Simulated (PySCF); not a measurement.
Ligands exchanged one at a time, In F-NH2. All species are isolated molecules in the gas phase. One relaxed conformer stands for each flexible species; it need not be the lowest. Strings in code marks are SMILES.

The LUMO from two functionals at the same geometries (r2SCAN-D4/def2-TZVP), both in PySCF: PBE-D3(BJ)/def2-TZVP and r2SCAN-D4/def2-TZVP. 

| species | PBE-D3(BJ)/def2-TZVP (eV) |
|---|---|
| 0 of 3 F replaced by NH2 (`[F][In]([F])[F]`) | -4.40 |
| 1 of 3 F replaced by NH2 | -3.23 |
| 2 of 3 F replaced by NH2 (`[NH2][In]([F])[NH2]`) | -2.21 |
| 3 of 3 F replaced by NH2 (`[NH2][In]([NH2])[NH2]`) | -1.57 |

### Question
What does r2SCAN-D4/def2-TZVP give for each?

### Answer

- 0 of 3 F replaced by NH2 (`[F][In]([F])[F]`): -4.17
- 1 of 3 F replaced by NH2: -2.99
- 2 of 3 F replaced by NH2 (`[NH2][In]([F])[NH2]`): -1.93
- 3 of 3 F replaced by NH2 (`[NH2][In]([NH2])[NH2]`): -1.26
Over these rows, drawn at random from the members with no instability flagged (it was tested for open shells, ions and some series alone), PBE minus r2SCAN-D4: mean -0.26 eV, from -0.31 eV to -0.23 eV.
